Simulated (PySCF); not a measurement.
Gas-phase reaction: 2 BH₂Cl + 2 F₂ = BHCl₂ + 2 HF + BHF₂

Computed with PySCF and rigid-rotor harmonic-oscillator thermochemistry at 1 bar. † marks an energy on the PBE0/def2-TZVP geometry and frequencies; other levels use their own. CCSD(T) freezes the core. 6-31G* has spherical d functions here. All species are closed-shell singlets. B3LYP is the form with VWN-RPA correlation. BH₂Cl: computed as isolated molecules; such fragments, hydroxides, amides, oligomers or adducts are transient or little studied in the gas. CCSD(T) isn't extrapolated to the basis-set limit.

| level | ΔH°(298 K), kJ |
|---|---|
| B3LYP/6-31G* | ? |
| CCSD(T)/def2-SVP† | ? |
| HF/6-31G* | -1348 |
| PBE/def2-SVP | -1263 |
| LDA/def2-TZVP† | ? |
| ωB97M-V/def2-TZVP† | -1346 |
| ωB97X-V/def2-TZVP† | -1327 |

Q: Complete the blanks.

A: 
- B3LYP/6-31G*, ΔH°(298 K), kJ: -1221
- CCSD(T)/def2-SVP†, ΔH°(298 K), kJ: -1335
- LDA/def2-TZVP†, ΔH°(298 K), kJ: -1356
